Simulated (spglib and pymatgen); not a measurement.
The cell below is in an arbitrary setting: basis, origin, orientation and order of atoms are not standard.

```
TeS7Cl2
1.0
   -7.57402    -0.34714   -11.22747
   18.22553    -1.54616     4.10053
   12.36835    -7.03108     8.22136
Cl S Te
8 28 4
Direct
  0.94580   0.08972   0.30248
  0.32194   0.58972   0.60248
  0.08090   0.08972   0.68797
  0.10992   0.58972   0.71699
  0.74580   0.58972   0.10248
  0.15782   0.08972   0.18797
  0.18684   0.58972   0.21699
  0.52194   0.08972   0.80248
  0.84130   0.30190   0.16698
  0.84130   0.87754   0.59134
  0.61354   0.08972   0.44592
  0.98233   0.27189   0.65846
  0.77980   0.87754   0.09134
  0.48794   0.37754   0.23798
  0.79330   0.81066   0.73950
  0.42644   0.80190   0.31362
  0.70603   0.77189   0.38216
  0.28541   0.40755   0.24650
  0.65420   0.58972   0.45904
  0.27738   0.86878   0.66546
  0.56171   0.90755   0.52280
  0.42644   0.37754   0.73798
  0.56171   0.27189   0.15846
  0.12666   0.58972   0.95904
  0.99036   0.81066   0.23950
  0.48794   0.80190   0.81362
  0.47444   0.86878   0.16546
  0.28541   0.77189   0.88216
  0.77980   0.30190   0.66698
  0.99036   0.36878   0.68138
  0.79330   0.36878   0.18138
  0.14108   0.08972   0.94592
  0.70603   0.40755   0.74650
  0.27738   0.31066   0.22358
  0.98233   0.90755   0.02280
  0.47444   0.31066   0.72358
  0.04910   0.08972   0.51941
  0.41524   0.58972   0.88555
  0.85250   0.08972   0.01941
  0.21864   0.58972   0.38555
```

Question: Reduce this cell to its standard setting and name the space group.

Answer: Orthorhombic, point group mmm, Pearson symbol oP40; the primitive cell holds 40 atoms. Sites, in one of the equivalent choices of origin:

Space group Pnma (No. 62); a = 9.298 Å, b = 9.021 Å, c = 13.548 Å, α = β = γ = 90.00°

| atom | site | symmetry | x | y | z |
|---|---|---|---|---|---|
| Te | 4c | .m. | 0.1831 | 0.2500 | 0.9017 |
| S | 8d | 1 | 0.3619 | 0.0678 | 0.2103 |
| S | 8d | 1 | 0.1767 | 0.5378 | 0.4692 |
| S | 4c | .m. | 0.2566 | 0.2500 | 0.2638 |
| S | 8d | 1 | 0.2420 | 0.5291 | 0.0985 |
| Cl | 4c | .m. | 0.1000 | 0.7500 | 0.2881 |
| Cl | 4c | .m. | 0.0145 | 0.2500 | 0.0385 |

The structure is the DFT-relaxed one (GGA, GGA+U or r2SCAN) of Materials Project entry mp-672186. By spglib and pymatgen, symprec 0.01 Å.
